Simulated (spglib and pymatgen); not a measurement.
Space group Amm2 (No. 38); a = 5.1211 Å, b = 3.1486 Å, c = 16.3080 Å, α = β = γ = 90.00°

```csv
atom,site,symmetry,x,y,z
Li,2b,mm2,0.5000,0.5000,0.7222
Mg,2a,mm2,0.0000,0.0000,0.0001
Mg,2a,mm2,0.0000,0.0000,0.6682
Mg,2a,mm2,0.0000,0.0000,0.3317
Mg,2b,mm2,0.5000,0.5000,0.3870
Mg,2b,mm2,0.5000,0.5000,0.0574
```

All Mg atoms are moved by 0.15 Å along [100], the rest is kept.

What space group results, and how do the sites split?

Monoclinic, point group m (order 2, from 4), Pearson symbol mS12. (No energy is implied.) Sites in one of the equivalent settings:

Space group Cm (No. 8); a = 16.3080 Å, b = 3.1486 Å, c = 5.1211 Å, α = 90.00°, β = 90.00°, γ = 90.00°

```json
[
 {"atom": "Li", "site": "2a", "symmetry": "m", "x": "0.7222", "y": "0.5000", "z": "0.5000"},
 {"atom": "Mg", "site": "2a", "symmetry": "m", "x": "0.0001", "y": "0.0000", "z": "0.9707"},
 {"atom": "Mg", "site": "2a", "symmetry": "m", "x": "0.1682", "y": "0.5000", "z": "0.9707"},
 {"atom": "Mg", "site": "2a", "symmetry": "m", "x": "0.3317", "y": "0.0000", "z": "0.9707"},
 {"atom": "Mg", "site": "2a", "symmetry": "m", "x": "0.3870", "y": "0.5000", "z": "0.4707"},
 {"atom": "Mg", "site": "2a", "symmetry": "m", "x": "0.0574", "y": "0.5000", "z": "0.4707"}
]
```

The structure is the DFT-relaxed one (GGA, GGA+U or r2SCAN) of Materials Project entry mp-1094599. By spglib and pymatgen, symprec 0.01 Å.
